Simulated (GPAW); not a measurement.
GPAW 25.7.0, DFT, PBE, plane waves, PAW datasets of gpaw-data 1.0.1: Li5SbO5 (from the phase in space group 12, mp-29364) (Li5O5Sb), 11 atoms. Basis and mesh were picked for this test and aren't claimed converged.

- cell = 5.22, 5.22, 5.78 Å; 107.4, 107.4, 45.1°
- task = scf
- mode.name = pw
- mode.ecut = 500 eV
- xc = PBE
- k mesh = 4×4×4
- kpts.gamma = true
- occupations.name = fermi-dirac
- occupations.width = 0.02 eV
- convergence.density (electrons an electron) = 1e-05
- maxiter = 150
- parallel.kpt = 2
- parallel.band = 1
- parallel.domain = 1
- parallel.sl_auto = false
- parallel.augment_grids = true
- eigensolver.name = dav (default)
- eigensolver.niter = 2 (default)
- mixer.method = separate (default)
- convergence.eigenstates (eV² an electron) = 4e-08 (default)
- convergence.energy (eV an electron) = 0.0005 (default)
- k-points after symmetry = 24
- bands = 34
- electrons = 50
- plane waves = 2697
- coarse grid = 27*27*30
- symmetry operations = 4

One run each.

All on 2 ranks. Base settings, kept where nothing else is said: mixer.backend = pulay (default), mixer.beta = 0.05 (default), mixer.nmaxold = 5 (default), mixer.weight = 50 (default). The settings tried:
- mixer.beta = 0.6, mixer.nmaxold = 8, mixer.weight = 1
- mixer.backend = broyden
- mixer.beta = 0.02, mixer.weight = 100
- mixer.beta = 0.1, mixer.nmaxold = 3, mixer.weight = 1
- mixer.beta = 0.1, mixer.nmaxold = 1
- mixer.backend = fft, mixer.beta = 0.2
- mixer.beta = 0.1, mixer.nmaxold = 10
- mixer.backend = fft
- mixer.beta = 0.3, mixer.nmaxold = 3, mixer.weight = 1
- mixer.beta = 0.2, mixer.nmaxold = 8, mixer.weight = 10
- the base settings
- mixer.backend = broyden, mixer.beta = 0.4, mixer.nmaxold = 8
- mixer.beta = 0.2
- mixer.beta = 0.1

Question: Name the extremes by SCF iterations: fewest, most, and any that don't converge.

Answer: Fewest SCF iterations, with those close behind: mixer.beta = 0.6, mixer.nmaxold = 8, mixer.weight = 1 (13); mixer.backend = broyden, mixer.beta = 0.4, mixer.nmaxold = 8 (13); mixer.beta = 0.3, mixer.nmaxold = 3, mixer.weight = 1 (13); mixer.beta = 0.2, mixer.nmaxold = 8, mixer.weight = 10 (14); mixer.beta = 0.2 (15); mixer.backend = fft, mixer.beta = 0.2 (16). Most among those that reach the base run's result: mixer.beta = 0.1, mixer.nmaxold = 1 (91). All converged.

```
setting                                                       SCF iterations        end
------------------------------------------------------------  --------------  ---------
mixer.beta = 0.6, mixer.nmaxold = 8, mixer.weight = 1                     13  converged
mixer.backend = broyden, mixer.beta = 0.4, mixer.nmaxold = 8              13  converged
mixer.beta = 0.3, mixer.nmaxold = 3, mixer.weight = 1                     13  converged
mixer.beta = 0.2, mixer.nmaxold = 8, mixer.weight = 10                    14  converged
mixer.beta = 0.2                                                          15  converged
mixer.backend = fft, mixer.beta = 0.2                                     16  converged
mixer.beta = 0.1, mixer.nmaxold = 10                                      18  converged
mixer.beta = 0.1                                                          21  converged
mixer.beta = 0.1, mixer.nmaxold = 3, mixer.weight = 1                     23  converged
mixer.backend = fft                                                       29  converged
the base settings                                                         30  converged
mixer.backend = broyden                                                   39  converged
mixer.beta = 0.02, mixer.weight = 100                                     48  converged
mixer.beta = 0.1, mixer.nmaxold = 1                                       91  converged
```
